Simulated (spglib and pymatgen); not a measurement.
This cell was written in a non-standard basis with a shifted origin.

```
Li5Ga4
1.0
    5.93938    -5.36055     1.88338
   -2.98807     8.47633    -2.32232
    7.04466    -2.94231     5.28066
Ga Li
4 5
Direct
  0.36649   0.19634   0.07979
  0.81117   0.52967   0.41312
  0.92265   0.86300   0.74646
  0.47797   0.52967   0.41312
  0.69770   0.19634   0.07979
  0.02604   0.19634   0.07979
  0.59144   0.86300   0.74646
  0.26310   0.86300   0.74646
  0.14457   0.52967   0.41312
```

**Question.** Find the space group, the conventional cell and the occupied Wyckoff positions.

**Answer.** Trigonal, point group -3m, Pearson symbol hP9; the primitive cell holds 9 atoms. Sites, in one of the equivalent choices of origin:

Space group P-3m1 (No. 164); a = 4.3141 Å, b = 4.3141 Å, c = 8.2194 Å, α = 90.00°, β = 90.00°, γ = 120.00°

```
atom  site  symmetry       x       y       z
----  ----  --------  ------  ------  ------
Li      2d       3m.  0.3333  0.6667  0.1185
Li      2d       3m.  0.3333  0.6667  0.4469
Li      1a      -3m.  0.0000  0.0000  0.0000
Ga      2d       3m.  0.6667  0.3333  0.2219
Ga      2c       3m.  0.0000  0.0000  0.3334
```

Structure: Materials Project mp-1205930, relaxed with DFT. By spglib and pymatgen, symprec 0.01 Å.
